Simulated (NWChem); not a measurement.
Molecule: C3H7FSi; SMILES F[SiH2]/C=C/C

```xyz
12

C      0.2849    -2.9144    -0.0177
C     -0.0843    -1.4935    -0.3299
C      0.0315    -0.4461     0.5042
Si    -0.4946     1.2589     0.0081
F      0.7793     2.2544    -0.1189
H      0.6756    -3.0184     0.9995
H      1.0449    -3.2817    -0.7206
H     -0.5847    -3.5768    -0.1250
H     -0.4812    -1.3273    -1.3341
H      0.4333    -0.6292     1.5035
H     -1.4084     1.8644     1.0132
H     -1.1622     1.1789    -1.3187
```
Atoms are numbered in this order, from 1.

Results from NWChem. Pople sets run with spherical d functions. The geometry was optimised at B3LYP/6-31G* (spherical d). Ions are spin-unrestricted doublets at the neutral geometry. Hybrids' shares of exact exchange are those that their runs print; pure functionals count as 0. The functionals differ in more than this share.

```
row                  share of exact exchange  ΔSCF ionisation energy minus −ε(HOMO) (eV)
-------------------  -----------------------  ------------------------------------------
PBE/6-31G*                              0.00                                        3.16
B3LYP/6-31G*                            0.20                                        2.42
M06-2X/6-31G*                           0.54                                        1.08
Hartree-Fock/6-31G*                     1.00                                    withheld
```

**Question.** Fit a straight line of the last column on the one before it, predict the withheld value, and compare with the run.

**Answer.** 
1. Means of the 3 shown rows: x = 0.247, y = 2.220. Slope Σ(x − x̄)(y − ȳ)/Σ(x − x̄)² = -0.5756/0.1491 = -3.861; intercept 3.172.
2. The shown rows scatter about the line by 0.014 (root mean square); the largest residual is +0.02, at B3LYP/6-31G*.
3. At x = 1.00 (Hartree-Fock/6-31G*; beyond the shown range) the line gives -0.69.
4. The run gives -1.47, -0.78 from the line. The line crosses zero at a share of 0.82.
